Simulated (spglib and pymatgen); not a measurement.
Space group Pnma (No. 62); a = 6.8976 Å, b = 4.2023 Å, c = 7.2215 Å, α = β = γ = 90.00°

```tsv
atom	site	symmetry	x	y	z
Dy	4c	.m.	0.0085	0.7500	0.2926
Ni	4c	.m.	0.1915	0.2500	0.0814
Ge	4c	.m.	0.3020	0.2500	0.4117
```

### Question
Expand the sites to the full conventional cell.

### Answer
12 atoms, in fractional coordinates:

| atom | x | y | z |
|---|---|---|---|
| Dy | 0.0085 | 0.7500 | 0.2926 |
| Dy | 0.4915 | 0.2500 | 0.7926 |
| Dy | 0.5085 | 0.7500 | 0.2074 |
| Dy | 0.9915 | 0.2500 | 0.7074 |
| Ni | 0.1915 | 0.2500 | 0.0814 |
| Ni | 0.3085 | 0.7500 | 0.5814 |
| Ni | 0.6915 | 0.2500 | 0.4186 |
| Ni | 0.8085 | 0.7500 | 0.9186 |
| Ge | 0.1980 | 0.7500 | 0.9117 |
| Ge | 0.3020 | 0.2500 | 0.4117 |
| Ge | 0.6980 | 0.7500 | 0.5883 |
| Ge | 0.8020 | 0.2500 | 0.0883 |

The structure is the DFT-relaxed one (GGA, GGA+U or r2SCAN) of Materials Project entry mp-1102455. Worked out with spglib and pymatgen to 0.01 Å.
